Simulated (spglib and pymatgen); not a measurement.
**Cs2LiLaCl6 structure problem**

```
Cs2LiLaCl6
1.0
    0.00000     5.42738     5.42738
    5.42738     0.00000     5.42738
    5.42738     5.42738     0.00000
Cs Li La Cl
2 1 1 6
Cartesian
  8.14106   8.14106   8.14106
  2.71369   2.71369   2.71369
  5.42738   5.42738   5.42738
  0.00000   0.00000   0.00000
  2.78055   5.42738   5.42738
  8.07420   5.42738   5.42738
  5.42738   2.78055   5.42738
  5.42738   8.07420   5.42738
  5.42738   5.42738   2.78055
  5.42738   5.42738   8.07420
```

Q: Give the reciprocal lattice vectors (with 2π) and the volume of the Brillouin zone.

A: rows in 1/Å:
```
-0.5788   0.5788   0.5788
 0.5788  -0.5788   0.5788
 0.5788   0.5788  -0.5788
```

Zone volume 0.7758 Å⁻³.

Q: Reduce the Γ-centred 8×8×8 Monkhorst–Pack mesh by symmetry and time reversal: how many points are left?

A: 29 of 512.

Q: Give a standard band path and its points in this reciprocal basis.

A: One answer among several that fit: the path of Hinuma et al. (seekpath, lattice type cF2): Γ–X, X–U, K–Γ, Γ–L, L–W, W–X.

```json
[
 {"point": "Γ", "k1": "0.0000", "k2": "0.0000", "k3": "0.0000"},
 {"point": "X", "k1": "0.5000", "k2": "0.0000", "k3": "0.5000"},
 {"point": "U", "k1": "0.6250", "k2": "0.2500", "k3": "0.6250"},
 {"point": "K", "k1": "0.3750", "k2": "0.3750", "k3": "0.7500"},
 {"point": "L", "k1": "0.5000", "k2": "0.5000", "k3": "0.5000"},
 {"point": "W", "k1": "0.5000", "k2": "0.2500", "k3": "0.7500"}
]
```

Structure: Materials Project mp-1112681, relaxed with DFT. Analysis: spglib and pymatgen, 0.01 Å.
